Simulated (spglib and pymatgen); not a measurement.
# V₃As₂: a form to analyse

A powder of V₃As₂ is tetragonal.

Simulated powder pattern, Ag Kα, λ = 0.560885 Å (kinematic, ideal powder, no thermal factors, no anomalous dispersion; the 18 strongest lines at most, above 1 %, up to 2θ = 30°):

```tsv
2θ (°)	I/Imax (%)
9.53	17
10.66	19
12.29	100
13.61	17
14.03	82
14.43	25
15.10	94
15.58	50
16.99	85
19.47	38
19.51	18
19.73	19
20.66	15
21.41	16
24.72	41
26.59	19
27.67	18
28.31	15
```

Question: Assign Miller indices and find the cell.

Answer: Centring P, a = b = 9.5469 Å, c = 3.3178 Å, α = β = γ = 90.00°. Lines: 9.53° (220), 10.66° (130)+(310), 12.29° (121)+(211), 13.61° (221), 14.03° (301), 14.43° (131)+(311), 15.10° (240)+(420), 15.58° (321)+(231), 16.99° (411)+(141), 19.47° (002), 19.51° (341)+(501), 19.73° (530)+(350), 20.66° (521)+(251), 21.41° (620)+(260), 24.72° (242)+(422), 26.59° (271)+(721), 27.67° (371)+(731), 28.31° (651)+(561). The structure behind the pattern has space group P4/m (No. 83); the lines alone need not fix it.

Structure: Materials Project mp-540701, relaxed with DFT. By spglib and pymatgen, symprec 0.01 Å.
